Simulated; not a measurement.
# (AlSb)3(GaSb)1 [001] superlattice, started as zinc blende: from the cell to its phonons

Wanted: phonon frequencies of (AlSb)3(GaSb)1 [001] superlattice, started as zinc blende and what follows from them.

Program: an electronic-structure code. Level of theory: DFT LDA, scalar-relativistic, plane waves, PAW. Results are calculated unless marked as measured.

The structure was built from a prototype and need not be the compound's stable phase.

**1. The structure**

It takes space group P-4m2 (No. 115, tetragonal). The conventional cell has a = 4.335 Å, b = 4.335 Å, c = 12.260 Å, α = 90.00°, β = 90.00°, γ = 90.00°. Al has 4 Sb at 2.65 Å nearest. Nearest to Al lie 4 Sb at 2.65 Å. Ga has 4 Sb at 2.65 Å nearest. Nearest to Sb lie 4 Al at 2.65 Å. Sb has 2 Al at 2.65 Å and 2 Ga at 2.65 Å nearest. Farther neighbours are not listed.

**2. Relaxation**

Harmonic phonons are second derivatives at a point where the forces vanish, and they are wanted at zero stress, so atoms and cell are relaxed first.

Contents of input.yaml:

```yaml
crystal:
  lattice:
    - [3.065, 3.065, 0.0]
    - [-3.065, 3.065, 0.0]
    - [0.0, 0.0, 12.26]
  atoms:
    - { symbol: Al, position: [0.0, 0.0, 0.0] }
    - { symbol: Al, position: [0.5, 0.5, 0.25] }
    - { symbol: Al, position: [0.0, 0.0, 0.5] }
    - { symbol: Ga, position: [0.5, 0.5, 0.75] }
    - { symbol: Sb, position: [0.5, 0.0, 0.125] }
    - { symbol: Sb, position: [0.0, 0.5, 0.375] }
    - { symbol: Sb, position: [0.5, 0.0, 0.625] }
    - { symbol: Sb, position: [0.0, 0.5, 0.875] }
kpoints:
  mp_grid: { grid: [6, 6, 2] }
hamiltonian:
  xc: lda
scf:
  occupations: { method: gaussian, width: 0.02 }
output:
  forces: true
  stress: true
  eigenvalues: true
relax:
  adjacent_minimum: "off"
  f_tol: 0.005
  max_steps: 80
  cell: { stress_tol: 0.05 }
```

On the command line:

```bash
$ dft run input.yaml --threads 8 --pin off --max-ram 14336MiB --backend cpu --events-out ev --progress --plain --runs-dir out
```

Numbers of over 12 decimals in the logs are rounded to 6 here.

Output:

```text
Engine: dft, aarch64-unknown-linux-gnu
Pseudopotentials: kind: paw
Pseudopotential: Al, paw, valence charge 3, recommended cutoff 420 eV (normal), Al.paw
Pseudopotential: Ga, paw, valence charge 13, recommended cutoff 420 eV (normal), Ga.paw
Pseudopotential: Sb, paw, valence charge 15, recommended cutoff 420 eV (normal), Sb.paw
Functional definition: SPW92
  exchange = slater_x
  correlation = pw_c
Crystal: 8 atoms, lattice volume = 230.346 Å³
Basis set: ecut = 420 eV, 4481 PW (Γ)
Bands: 50, of which v1, the nominal top of the filled ones, is band 41 counted from 1 (40 counted from 0)
Symmetry: 8 space group operations
Space group: P-4m2 (ITA 115), of the structure as read, at distance tolerance 6.1e-5 Å
k-points: 20 of 72
Non-local potential: Al, projectors of the file, l = 0: 2, l = 1: 2, l = 2: 1
Non-local potential: Ga, projectors of the file, l = 0: 2, l = 1: 2, l = 2: 3, l = 3: 1
Non-local potential: Sb, projectors of the file, l = 0: 2, l = 1: 2, l = 2: 2, l = 3: 2
PAW form: soft (Blöchl's): semilocal exchange-correlation on the pseudo side does not see the compensation charge
PAW frozen core: Al, regenerated for the run's functional, and the local potential with it (the file was generated under x = pbe(κ = 0.804, μ = 0.219515), c = pbe(β = 0.066725))
PAW frozen core: Ga, regenerated for the run's functional, and the local potential with it (the file was generated under x = pbe(κ = 0.804, μ = 0.219515), c = pbe(β = 0.066725))
PAW frozen core: Sb, regenerated for the run's functional, and the local potential with it (the file was generated under x = pbe(κ = 0.804, μ = 0.219515), c = pbe(β = 0.066725))
PAW one-centre angular grid: Al, 110 points (default); XC on 64 Gauss nodes
PAW one-centre angular grid: Ga, 590 points (default); XC on 64 Gauss nodes
PAW one-centre angular grid: Sb, 590 points (default); XC on 64 Gauss nodes
Initial density: superposition of atomic densities (neutral atoms: chi_scale 0, normalization atom), corrected by the library's trained network
Initial wavefunctions: pseudopotential atomic-orbital guess
Functional: x = slater, c = lda
SCF iter   1: F=—  HF=-30589.989178 eV  |F-HF|=—  |Δ(HF+E_count)|=         —  Δρ=5.45e-3  dr2=3.16e-2  ethr=1.77e-3  ⟨swp⟩=7.4  Hψ=4380  notcnv=0
preconditioner: auto → Resta (q_TF=auto, 2.297 Å⁻¹)  ε∞=3.5  [insulator: Δε(μ)=0.744 eV  Ē_g=9.990 eV  σ=0.020 eV  W_gap=1.00  n_scr=56 (ndim 8)  ℏωp=15.9 eV  f_vac=0.027  D(μ)=0.00/eV (n_scr^D=0)  ε∞_Penn≈3.5]
SCF iter   2: F=—  HF=-30589.981238 eV  |F-HF|=—  |Δ(HF+E_count)|=   7.94e-3  Δρ=2.77e-3  dr2=9.06e-3  ethr=3.86e-5  ⟨swp⟩=3.2  Hψ=1955  notcnv=0  defer=61
SCF iter   3: F=—  HF=-30589.980282 eV  |F-HF|=—  |Δ(HF+E_count)|=   9.56e-4  Δρ=4.85e-4  dr2=6.50e-4  ethr=1.10e-5  ⟨swp⟩=2.0  Hψ=1875  notcnv=0  defer=61
SCF iter   4: F=—  HF=-30589.980088 eV  |F-HF|=—  |Δ(HF+E_count)|=   1.94e-4  Δρ=2.00e-4  dr2=1.14e-4  ethr=7.93e-7  ⟨swp⟩=2.0  Hψ=1358  notcnv=0  defer=61
SCF iter   5: F=—  HF=-30589.980087 eV  |F-HF|=—  |Δ(HF+E_count)|=   1.17e-6  Δρ=7.69e-5  dr2=3.89e-5  ethr=1.39e-7  ⟨swp⟩=2.0  Hψ=1341  notcnv=0  defer=61
SCF iter   6: F=—  HF=-30589.980118 eV  |F-HF|=—  |Δ(HF+E_count)|=   3.18e-5  Δρ=2.84e-5  dr2=3.99e-6  ethr=4.74e-8  ⟨swp⟩=2.0  Hψ=1356  notcnv=0  defer=61
SCF iter   7: F=—  HF=-30589.980119 eV  |F-HF|=—  |Δ(HF+E_count)|=   6.47e-7  Δρ=1.08e-5  dr2=5.33e-7  ethr=4.86e-9  ⟨swp⟩=2.0  Hψ=1359  notcnv=0  defer=61
SCF iter   8: F=-30589.980119 eV  HF=-30589.980119 eV  |F-HF|=2.52e-9  |Δ(HF+E_count)|=   3.07e-8  Δρ=2.83e-6  dr2=2.31e-8  ethr=1.22e-10  ⟨swp⟩=11.3  Hψ=3951  notcnv=0
SCF 1 converged in 8 iterations: F = -30589.980119 eV  dr2 = 2.31e-8
  greatest PAW one-centre occupation: 0.998 electrons in one spin orbital (limit 2), on the Sb atom at site 7 (counted from 0), in its partial waves of l = 2
relax step   1: F+E_penalty+E_count = -30589.98011915 eV  Δ(F+E_penalty+E_count) = +0.000e0 eV  max|allowed force component| = 1.153e-1 eV/Å  Δτ_max = 0.0000 Å  P = -0.972 GPa  Ω = 230.346 Å³  (8 SCF iters, dr2 threshold 1.00e-7 eV, accepted)
Crystal: 8 atoms, lattice volume = 223.608 Å³
Basis set: ecut = 420 eV, 4361 PW (Γ)
Initial density: handed on by an earlier stage of this run
Initial wavefunctions: those handed on with the density
iter 1 solved again at ethr=9.80e-6 eV; its pass at ethr=3.10e-3 eV (dr2=8.03e-3 eV) is discarded
SCF iter   1: F=—  HF=-30589.988084 eV  |F-HF|=—  |Δ(HF+E_count)|=         —  Δρ=2.00e-3  dr2=7.85e-3  ethr=9.80e-6  ⟨swp⟩=3.1  Hψ=5210  notcnv=0
preconditioner: auto → Resta (q_TF=auto, 2.308 Å⁻¹)  ε∞=3.5  [insulator: Δε(μ)=0.821 eV  Ē_g=10.118 eV  σ=0.020 eV  W_gap=1.00  n_scr=48 (ndim 8)  ℏωp=16.1 eV  f_vac=0.010  D(μ)=0.00/eV (n_scr^D=0)  ε∞_Penn≈3.5]
SCF iter   2: F=—  HF=-30589.986613 eV  |F-HF|=—  |Δ(HF+E_count)|=   1.47e-3  Δρ=1.15e-3  dr2=2.81e-3  ethr=9.58e-6  ⟨swp⟩=1.0  Hψ=1000  notcnv=0
SCF iter   3: F=—  HF=-30589.985951 eV  |F-HF|=—  |Δ(HF+E_count)|=   6.61e-4  Δρ=1.08e-4  dr2=4.41e-5  ethr=3.43e-6  ⟨swp⟩=2.0  Hψ=1300  notcnv=0
SCF iter   4: F=—  HF=-30589.985977 eV  |F-HF|=—  |Δ(HF+E_count)|=   2.63e-5  Δρ=4.46e-5  dr2=1.70e-5  ethr=5.37e-8  ⟨swp⟩=2.8  Hψ=1652  notcnv=0
SCF iter   5: F=—  HF=-30589.985977 eV  |F-HF|=—  |Δ(HF+E_count)|=   2.41e-7  Δρ=1.33e-5  dr2=9.34e-7  ethr=2.07e-8  ⟨swp⟩=2.0  Hψ=1398  notcnv=0
SCF iter   6: F=-30589.985977 eV  HF=-30589.985977 eV  |F-HF|=2.08e-7  |Δ(HF+E_count)|=   1.33e-8  Δρ=8.38e-6  dr2=1.07e-7  ethr=9.76e-10  ⟨swp⟩=7.2  Hψ=4160  notcnv=0
SCF 2 converged in 6 iterations: F = -30589.985977 eV  dr2 = 1.07e-7
relax step   2: F+E_penalty+E_count = -30589.98597702 eV  Δ(F+E_penalty+E_count) = -5.858e-3 eV  max|allowed force component| = 1.643e-1 eV/Å  Δτ_max = 0.0444 Å  P = +0.673 GPa  Ω = 223.608 Å³  energy of the carried Pulay correction = +1.438e-3 eV  (6 SCF iters, dr2 threshold 8.00e-7 eV, accepted)
Crystal: 8 atoms, lattice volume = 226.103 Å³
iter 1 solved again at ethr=3.21e-6 eV; its pass at ethr=3.10e-3 eV (dr2=2.63e-3 eV) is discarded
SCF iter   1: F=—  HF=-30589.997237 eV  |F-HF|=—  |Δ(HF+E_count)|=         —  Δρ=1.23e-3  dr2=2.61e-3  ethr=3.21e-6  ⟨swp⟩=3.2  Hψ=5046  notcnv=0
preconditioner: auto → Resta (q_TF=auto, 2.304 Å⁻¹)  ε∞=3.5  [insulator: Δε(μ)=0.803 eV  Ē_g=10.059 eV  σ=0.020 eV  W_gap=1.00  n_scr=48 (ndim 8)  ℏωp=16.0 eV  f_vac=0.017  D(μ)=0.00/eV (n_scr^D=0)  ε∞_Penn≈3.5]
SCF iter   2: F=—  HF=-30589.996819 eV  |F-HF|=—  |Δ(HF+E_count)|=   4.18e-4  Δρ=7.03e-4  dr2=9.21e-4  ethr=3.18e-6  ⟨swp⟩=1.0  Hψ=1000  notcnv=0
SCF iter   3: F=—  HF=-30589.996630 eV  |F-HF|=—  |Δ(HF+E_count)|=   1.88e-4  Δρ=6.61e-5  dr2=3.18e-5  ethr=1.12e-6  ⟨swp⟩=2.4  Hψ=1258  notcnv=0
SCF iter   4: F=—  HF=-30589.996642 eV  |F-HF|=—  |Δ(HF+E_count)|=   1.12e-5  Δρ=3.31e-5  dr2=3.80e-6  ethr=3.88e-8  ⟨swp⟩=2.0  Hψ=1194  notcnv=0
SCF iter   5: F=-30589.996642 eV  HF=-30589.996642 eV  |F-HF|=2.21e-7  |Δ(HF+E_count)|=   5.25e-7  Δρ=1.03e-5  dr2=2.78e-7  ethr=9.76e-10  ⟨swp⟩=7.5  Hψ=4223  notcnv=0
SCF 3 converged in 5 iterations: F = -30589.996642 eV  dr2 = 2.78e-7
relax step   3: F+E_penalty+E_count = -30589.99664201 eV  Δ(F+E_penalty+E_count) = -1.066e-2 eV  max|allowed force component| = 2.105e-2 eV/Å  Δτ_max = 0.0292 Å  P = +0.029 GPa  Ω = 226.103 Å³  energy of the carried Pulay correction = +9.003e-4 eV  (5 SCF iters, dr2 threshold 8.00e-7 eV, accepted)
[...]
relax step   4: F+E_penalty+E_count = -30589.99675701 eV  Δ(F+E_penalty+E_count) = -1.150e-4 eV  max|allowed force component| = 3.438e-3 eV/Å  Δτ_max = 0.0054 Å  P = -0.011 GPa  Ω = 226.256 Å³  energy of the carried Pulay correction = +8.675e-4 eV  (5 SCF iters, dr2 threshold 2.77e-8 eV, accepted)
Initial wavefunctions: pseudopotential atomic-orbital guess (no wavefunctions were taken with the density)
iter 1 solved again at ethr=7.91e-7 eV; its pass at ethr=3.10e-3 eV (dr2=6.49e-4 eV) is discarded
SCF iter   1: F=—  HF=-30589.995912 eV  |F-HF|=—  |Δ(HF+E_count)|=         —  Δρ=1.52e-5  dr2=1.22e-7  ethr=7.91e-7  ⟨swp⟩=3.1  Hψ=6736  notcnv=0
eigensolver tolerance schedule: the retry pair's looser diagonalisation over-reported the residual by 5318.93 of it (diagonalisation noise at an unbounded share of the residual, at the tolerance the schedule requests for it); recorded, not acted on — ethr = c·dr2/N_el stays at c = 1.0e-1
preconditioner: auto → Resta (q_TF=auto, 2.304 Å⁻¹)  ε∞=3.5  [insulator: Δε(μ)=0.803 eV  Ē_g=10.059 eV  σ=0.020 eV  W_gap=1.00  n_scr=48 (ndim 8)  ℏωp=16.0 eV  f_vac=0.015  D(μ)=0.00/eV (n_scr^D=0)  ε∞_Penn≈3.5]
SCF iter   2: F=—  HF=-30589.995941 eV  |F-HF|=—  |Δ(HF+E_count)|=   2.98e-5  Δρ=8.56e-6  dr2=3.84e-8  ethr=1.49e-10  ⟨swp⟩=3.0  Hψ=2122  notcnv=0
SCF iter   3: F=—  HF=-30589.995941 eV  |F-HF|=—  |Δ(HF+E_count)|=   2.16e-8  Δρ=1.47e-6  dr2=2.27e-9  ethr=4.68e-11  ⟨swp⟩=2.0  Hψ=1416  notcnv=0
SCF iter   4: F=—  HF=-30589.995941 eV  |F-HF|=—  |Δ(HF+E_count)|=  1.09e-11  Δρ=4.27e-7  dr2=6.02e-10  ethr=2.77e-12  ⟨swp⟩=2.0  Hψ=1411  notcnv=0
SCF iter   5: F=—  HF=-30589.995941 eV  |F-HF|=—  |Δ(HF+E_count)|=  1.38e-10  Δρ=2.30e-7  dr2=1.45e-10  ethr=1.00e-12  ⟨swp⟩=2.0  Hψ=1363  notcnv=0
SCF iter   6: F=-30589.995941 eV  HF=-30589.995941 eV  |F-HF|=1.82e-11  |Δ(HF+E_count)|=  4.00e-11  Δρ=6.65e-8  dr2=1.55e-11  ethr=1.00e-12  ⟨swp⟩=5.4  Hψ=3446  notcnv=0
SCF 5 converged in 6 iterations: F = -30589.995941 eV  dr2 = 1.55e-11
  greatest PAW one-centre occupation: 0.998 electrons in one spin orbital (limit 2), on the Sb atom at site 6 (counted from 0), in its partial waves of l = 2
relax step   5: F+E_penalty+E_count = -30589.99594134 eV  Δ(F+E_penalty+E_count) = +8.157e-4 eV  max|allowed force component| = 3.438e-3 eV/Å  Δτ_max = 0.0000 Å  P = -0.012 GPa  Ω = 226.256 Å³  stress off target by 1.62e-2 GPa  SCF on the basis re-selected at this cell (its energy is not comparable with the rows above)  (6 SCF iters)
basis re-selected at this cell: Δ(F+E_penalty+E_count) = +8.157e-4 eV, ΔP = -0.001 GPa vs the last step (what re-selecting the basis moved, of the pressure what is left beyond the Pulay correction that the steps carried, after the strain that the cell walked since its last selection, with what the two solves' SCF thresholds leave and, on support functions, any second-order correction that the steps lacked; it is no m [...]
SCF converged after 6 iterations
Free energy (F): -30589.995941 eV
Harris-Foulkes:  -30589.995941 eV  (|F-HF|=1.82e-11)
Internal energy: -30589.995941 eV  (E = F + TS)
E sigma→0 (E₀):  -30589.995941 eV
Fermi energy:    6.952788 eV
--- Per-component energies (eV) ---
  E_band       = -889.591875
  E_kinetic    = 1020.960005
  E_local      = -10504.881344  (includes V_loc(G=0)·N_el)
  E_nonlocal   = 1930.538737
  E_hartree    = 4808.999602
  E_xc         = -737.230636
  E_vxc        = -534.704748  (∫ρ·V_xc dr)
  E_paw        = -20955.930073  (= ΣΔE_a)
  E_vpaw       = -2419.503747  (= ΣTr[D̂ρ^β])
  E_aug_tail   = -0.000142  (compensation charges beyond the density's cutoff)
  E_ewald      = -6156.583013
  E_core_change = 4.130924  (= ΣΔE_core)
  E_smearing   = -0.000000  (= −TS)
  E_closure    = -0.000000  (closes the sum)
  Σ components = -30589.995941   (vs F -30589.995941, Δ=0.00e0)
--- Forces (eV/Å), atoms counted from 1 ---
  atom   1  Al    -0.00000000     0.00000000     0.00222283
  atom   2  Al    -0.00000000     0.00000000    -0.00000000
  atom   3  Al    -0.00000000     0.00000000    -0.00222283
  atom   4  Ga    -0.00000000     0.00000000    -0.00000000
  atom   5  Sb     0.00000000    -0.00000000     0.00236255
  atom   6  Sb     0.00000000    -0.00000000    -0.00236255
  atom   7  Sb     0.00000000    -0.00000000    -0.00343835
  atom   8  Sb     0.00000000    -0.00000000     0.00343835
  max |Σ_I F_I| component: 3.47e-17 eV/Å
--- Stress (GPa, compression-positive) ---
       -0.009892      -0.000000       0.000000
       -0.000000      -0.009892      -0.000000
        0.000000      -0.000000      -0.016179
  P = ⅓ Tr σ = -0.0120 GPa (-0.120 kbar)
--- Band table (eV; the first three rows and the last of 20) ---
  k-point 0: bands = [... 37 lower, 5.0895, 6.5434, 6.5434, 6.5517, 7.4119, 7.6550, 7.9322, 8.1161, ... 5 higher]
  k-point 1: bands = [... 37 lower, 5.8783, 5.8783, 6.0206, 6.0206, 7.4911, 7.7245, 8.2617, 8.4161, ... 5 higher]
  k-point 2: bands = [... 37 lower, 5.1144, 5.1945, 5.9380, 6.4497, 7.8363, 8.3683, 8.7433, 8.8055, ... 5 higher]
  k-point 19: bands = [... 37 lower, 3.8767, 3.8767, 3.9080, 3.9080, 8.5271, 8.5271, 8.5525, 8.7523, ... 5 higher]
--- Relaxed structure (4 steps of the walk, 4 accepted, 1 SCFs on fresh bases) ---
  F+E_penalty+E_count = -30589.99594134 eV   max|allowed force component| = 3.438e-3 eV/Å   (the final SCF, on the basis selected at the relaxed cell)
  cell:  # Å, volume = 226.2560 Å³
    - [3.050320, 3.050320, 0]
    - [-3.050320, 3.050320, 0]
    - [0, 0, 12.158483]
  atoms:
    - { symbol: Al, position: [0, 0, -0.00129163] }
    - { symbol: Al, position: [0.5, 0.5, 0.25] }
    - { symbol: Al, position: [0, 0, 0.501292] }
    - { symbol: Ga, position: [0.5, 0.5, 0.75] }
    - { symbol: Sb, position: [0.5, 0, 0.124329] }
    - { symbol: Sb, position: [0, 0.5, 0.375671] }
    - { symbol: Sb, position: [0.5, 0, 0.626568] }
    - { symbol: Sb, position: [0, 0.5, 0.873432] }
```

The job ended after 11 s (8 threads of Arm Neoverse V2, shared host; peak memory 0.88 GiB; 79 s of CPU time).

The steps of the relaxation:

```csv
step,energy less that of the first step (eV),largest force component (eV/Å),pressure (GPa),volume (Å³)
1,0.0000,0.1153,-0.97,230.35
2,-0.0059,0.1643,0.67,223.61
3,-0.0165,0.0211,0.03,226.10
4,-0.0166,0.0034,-0.01,226.26
5*,-0.0158,0.0034,-0.01,226.26
```

Relaxation steps marked * repeat the geometry before them on a plane-wave basis chosen anew for their cell, so energy and pressure can jump there.

The run keeps the 8 symmetry operations that it works with, so distortions that break them were not tested.

```csv
"conventional cell, symmetrised",before,after,change
a (Å),4.335,4.314,-0.5 %
b (Å),4.335,4.314,-0.5 %
c (Å),12.260,12.158,-0.8 %
volume (Å³/atom),28.79,28.28,-1.8 %
```

The atoms that moved most (Å, as changes of fractional coordinates times the final cell):

```csv
atom,dx,dy,dz,length
Sb7,0.000,0.000,0.019,0.019
Sb8,0.000,0.000,-0.019,0.019
Al3,0.000,0.000,0.016,0.016
Al1,0.000,0.000,-0.016,0.016
Sb6,0.000,0.000,0.008,0.008
Sb5,0.000,0.000,-0.008,0.008
```

Final coordinates:

```cif
data_structure
_symmetry_space_group_name_H-M 'P 1'
_symmetry_Int_Tables_number 1
_cell_length_a 4.3138
_cell_length_b 4.3138
_cell_length_c 12.1585
_cell_angle_alpha 90.000
_cell_angle_beta 90.000
_cell_angle_gamma 90.000
_cell_volume 226.26
loop_
_atom_site_label
_atom_site_type_symbol
_atom_site_fract_x
_atom_site_fract_y
_atom_site_fract_z
_atom_site_occupancy
Al1 Al 0.00000 0.00000 0.99871 1
Al2 Al 0.50000 0.50000 0.25000 1
Al3 Al 0.00000 0.00000 0.50129 1
Ga4 Ga 0.50000 0.50000 0.75000 1
Sb5 Sb 0.50000 0.00000 0.12433 1
Sb6 Sb 0.00000 0.50000 0.37567 1
Sb7 Sb 0.50000 0.00000 0.62657 1
Sb8 Sb 0.00000 0.50000 0.87343 1
```

Numbers from this step:

- pressure: -0.01199 GPa
- gap on the k-mesh: 0.8025 eV
- volume per atom: 28.28 Å³
- direct gap on mesh: 0.8603 eV

In this step the volume went from 28.79 to 28.28 Å³/atom.

**3. Relaxing to small forces for the phonons**

Phonons need a cell at rest on their own settings, so the relaxation is repeated with tight tolerances on forces and stress, using the mesh and the filling of the phonon run that follows.

Contents of input.yaml:

```yaml
crystal:
  lattice:
    - [3.0503198396, 3.0503198396, 0.0]
    - [-3.0503198396, 3.0503198396, 0.0]
    - [0.0, 0.0, 12.1584828555]
  atoms:
    - { symbol: Al, position: [0.0, 0.0, -0.0012916302] }
    - { symbol: Al, position: [0.5, 0.5, 0.25] }
    - { symbol: Al, position: [0.0, 0.0, 0.5012916302] }
    - { symbol: Ga, position: [0.5, 0.5, 0.75] }
    - { symbol: Sb, position: [0.5, 0.0, 0.1243291158] }
    - { symbol: Sb, position: [0.0, 0.5, 0.3756708842] }
    - { symbol: Sb, position: [0.5, 0.0, 0.6265678521] }
    - { symbol: Sb, position: [0.0, 0.5, 0.8734321479] }
kpoints:
  mp_grid: { grid: [8, 8, 2] }
hamiltonian:
  xc: lda
scf:
  occupations: { method: fixed }
output:
  forces: true
  stress: true
  eigenvalues: true
relax:
  adjacent_minimum: "off"
  f_tol: 0.001
  max_steps: 60
  cell: { stress_tol: 0.01 }
```

Output:

```text
[...]
Crystal: 8 atoms, lattice volume = 226.256 Å³
Basis set: ecut = 420 eV, 4361 PW (Γ)
Bands: 50, of which v1, the nominal top of the filled ones, is band 41 counted from 1 (40 counted from 0)
Symmetry: 8 space group operations
[...]
k-points: 30 of 128
[...]
- [3.047287, 3.047287, 0]
    - [-3.047287, 3.047287, 0]
    - [0, 0, 12.180215]
  atoms:
    - { symbol: Al, position: [0, 0, -0.00122359] }
    - { symbol: Al, position: [0.5, 0.5, 0.25] }
    - { symbol: Al, position: [0, 0, 0.501224] }
    - { symbol: Ga, position: [0.5, 0.5, 0.75] }
    - { symbol: Sb, position: [0.5, 0, 0.124384] }
    - { symbol: Sb, position: [0, 0.5, 0.375616] }
    - { symbol: Sb, position: [0.5, 0, 0.626526] }
    - { symbol: Sb, position: [0, 0.5, 0.873474] }
[key lines of the parts left out:]
SCF converged after 7 iterations
Free energy (F): -30590.018681 eV
Fermi energy:    6.548436 eV
P = ⅓ Tr σ = 0.0003 GPa (0.003 kbar)
```

Wall time 16 s (8 threads); peak memory 0.96 GiB.

The steps of the relaxation:

```csv
step,energy less that of the first step (eV),largest force component (eV/Å),pressure (GPa),volume (Å³)
1,0.0000,0.0031,-0.01,226.26
2,-0.0001,0.0063,0.01,226.18
3,-0.0002,0.0020,0.00,226.21
4,-0.0002,0.0001,0.00,226.21
5*,-0.0002,0.0001,0.00,226.21
```

Relaxation steps marked * repeat the geometry before them on a plane-wave basis chosen anew for their cell, so energy and pressure can jump there.

Forces are held to the 8 operations that the run works with; a distortion that breaks them can't arise in this run.

```csv
"conventional cell, symmetrised",before,after,change
a (Å),4.314,4.310,-0.1 %
b (Å),4.314,4.310,-0.1 %
c (Å),12.158,12.180,+0.2 %
volume (Å³/atom),28.28,28.28,-0.0 %
```

The relaxed structure:

```cif
data_structure
_symmetry_space_group_name_H-M 'P 1'
_symmetry_Int_Tables_number 1
_cell_length_a 4.3095
_cell_length_b 4.3095
_cell_length_c 12.1802
_cell_angle_alpha 90.000
_cell_angle_beta 90.000
_cell_angle_gamma 90.000
_cell_volume 226.21
loop_
_atom_site_label
_atom_site_type_symbol
_atom_site_fract_x
_atom_site_fract_y
_atom_site_fract_z
_atom_site_occupancy
Al1 Al 0.00000 0.00000 0.99878 1
Al2 Al 0.50000 0.50000 0.25000 1
Al3 Al 0.00000 0.00000 0.50122 1
Ga4 Ga 0.50000 0.50000 0.75000 1
Sb5 Sb 0.50000 0.00000 0.12438 1
Sb6 Sb 0.00000 0.50000 0.37562 1
Sb7 Sb 0.50000 0.00000 0.62653 1
Sb8 Sb 0.00000 0.50000 0.87347 1
```

Numbers from this step:

```yaml
pressure: 2.79e-4 GPa
gap_on_the_k_mesh: 0.8082 eV
direct_gap_on_mesh: 0.8732 eV
```

The largest force component left is 0.083 meV/Å and the pressure is 0.000 GPa, within the tolerances set. The cell now holds 28.28 Å³/atom.

[end of part 1 of 2]

[Logs are printed without paths, hosts, clocks, repeated set-up lines and the standing remarks that a program may print on its own settings, such as how far it seeks lower states.]

[Hosts, paths, dates, database ids (printed as entryN), source tags and the programs' standing remarks are cut or masked in the printed files.]
